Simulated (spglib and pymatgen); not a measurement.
**Sr$_{2}$CoClO$_{3}$: one structure**

Sr2CoClO3: tetragonal, a = 3.8795 Å, b = 3.8795 Å, c = 14.9603 Å, α = 90.00°, β = 90.00°, γ = 90.00°.

Problem. Give the spacings of the planes (130) and (213) and the angle between them.

Solution. d(130) = 1.227 Å, d(213) = 1.639 Å, angle between normals 48.1°; both lie in the zone [9 -3 -5].

Problem. Compute d for (1 -1 1) and (1 -2 3) and their interplanar angle.

Solution. d(1 -1 1) = 2.698 Å, d(1 -2 3) = 1.639 Å, angle between normals 19.9°; both lie in the zone [-1 -2 -1].

Problem. Compute d for (100) and (121) and their interplanar angle.

Solution. d(100) = 3.880 Å, d(121) = 1.723 Å, angle between normals 63.6°; both lie in the zone [0 -1 2].

Structure: Materials Project mp-23115, relaxed with DFT. (spglib and pymatgen; tolerance 0.01 Å.)
